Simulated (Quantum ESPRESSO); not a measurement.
```
Rb2TlYBr6
1.0
    0.00000     5.99327     5.99327
    5.99327     0.00000     5.99327
    5.99327     5.99327     0.00000
Rb Y Tl Br
2 1 1 6
Direct
  0.75000   0.75000   0.75000
  0.25000   0.25000   0.25000
  0.00000   0.00000   0.00000
  0.50000   0.50000   0.50000
  0.76664   0.23336   0.23336
  0.23336   0.76664   0.76664
  0.23336   0.76664   0.23336
  0.76664   0.23336   0.76664
  0.23336   0.23336   0.76664
  0.76664   0.76664   0.23336
```
The cell comes from the Materials Project (a computed structure). It is Rb2YTlBr6 in Fm-3m; whether this form has been observed was not checked. Stability against distortions was not tested. The run has no spin polarisation.

A lattice sum over point charges, one formal value an element (Rb +1, Y +3, Tl +1, Br -1), with no Sternheimer factor, costs far less than a self-consistent run. Taken along the main axis of each site's self-consistent tensor, it gives:

```tsv
site	V along that axis, point charges (a.u.)
Br (atoms 5, 6, 7, 8, 9, 10)	0.035
```

### Question
How do the values of the PAW reconstruction of the field gradient on a scalar-relativistic PBE ground state (a modified build of Quantum ESPRESSO, JTH datasets) compare?

### Answer
| site | Vzz, PAW (a.u.) | PAW over point charges |
|---|---|---|
| Br | 1.069 | 31 |
  Cores are frozen. Against all-electron runs on small test molecules, this scheme's |Vzz| missed by −5 % on Br.
